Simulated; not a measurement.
Input for the program: R-RI-MP2/cc-pVQZ on C2H6BBr (SMILES CCBBr), a point of a torsion scan. Files ending in .json are basis or fitting sets from the Basis Set Exchange. The run froze 17 orbitals, filled d shells among them.

Input for the program:
```yaml
crystal:
  periodic: [false, false, false]
  atoms:
    - {symbol: C, position_ang: [-0.71650159, 0.85029217, -0.17278157]}
    - {symbol: C, position_ang: [-0.45610201, -0.65460545, -0.01246521]}
    - {symbol: B, position_ang: [-0.01328188, -1.20678857, 1.39199778]}
    - {symbol: Br, position_ang: [0.47780060, -0.09708324, 2.80326403]}
    - {symbol: H, position_ang: [-0.23228022, 1.42842042, 0.61152041]}
    - {symbol: H, position_ang: [-1.78358065, 1.05563883, -0.10095909]}
    - {symbol: H, position_ang: [-0.37163658, 1.21287583, -1.13714036]}
    - {symbol: H, position_ang: [0.36463774, -0.94051726, -0.68718172]}
    - {symbol: H, position_ang: [-1.31209979, -1.21887527, -0.39397657]}
    - {symbol: H, position_ang: [0.05676783, -2.36516851, 1.56883383]}
basis:
  gaussian:
    orbitals: cc-pVQZ
    fitting: {mean_field: def2-universal-JKFIT, correlation: cc-pVQZ-RIFIT.json}
magnetization: {spin_polarized: false}
correlation: {method: mp2, electrons: outside_noble_gas}
scf: {lower_state_search: off}
```

**Question.** Predict the final total energy.

**Answer.** -2677.1134 hartree.

**Question.** How many basis functions does it have, and what does it roughly cost on one machine?

**Answer.** 413 functions; roughly 8 core-seconds.
